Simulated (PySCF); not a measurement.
Gas-phase reaction: K2 + H2 ⇌ 2 KH

Energies from PySCF, thermal terms from the rigid-rotor harmonic-oscillator model, ideal gas at 1 bar. Table values come from the NASA 1993 polynomials. After a fit of one offset per element over all species, the range-separated, M06-2X, PBE0/def2-QZVP and CCSD(T)/def2-TZVPP enthalpies, where run, lie to one side of the table for K2 (-20 kJ/mol): a fault of the table's entry, another state or a shared error of the levels is possible; this was not checked at source. † marks an energy on the PBE0/def2-TZVP geometry and frequencies; other levels use their own. MP2 and CCSD(T) freeze the core. 6-31G* has spherical d functions here. All species are closed-shell singlets. B3LYP is the form with VWN-RPA correlation. For K the outer core is correlated in a valence basis, which is rough. MP2 isn't extrapolated to the basis-set limit; its ΔH°(298 K) is 185.8 kJ in def2-SVP and 168.8 kJ in def2-TZVPP. CCSD(T) isn't extrapolated to the basis-set limit; its ΔH°(298 K) is 183.2 kJ in def2-SVP and 159.6 kJ in def2-TZVPP. The harmonic model lacks anharmonicity and excited electronic states, which grow with temperature; levels with a mode under 35 cm⁻¹ are left out. The table's entry may be an old estimate for K2, KH (not checked at source).

| level | ΔH°(298 K), kJ | minus table | ΔG°(1400 K), kJ |
|---|---|---|---|
| table | 122.3 | - | 99.6 |
| B3LYP/def2-TZVP† | 140.1 | 17.8 | 117.2 |
| CCSD(T)/def2-TZVPP† | 159.6 | 37.3 | 136.7 |
| HF/6-31G* | 176.4 | 54.1 | 153.8 |
| MP2/def2-SVP† | 185.8 | 63.5 | 162.9 |
| PBE0/def2-SVP† | 151.7 | 29.4 | 128.8 |
| r2SCAN/def2-TZVP† | 129.1 | 6.8 | 106.3 |
| ωB97M-V/def2-TZVP† | 121.9 | -0.4 | 99.0 |
| ωB97X-V/def2-TZVP† | 119.0 | -3.3 | 96.2 |
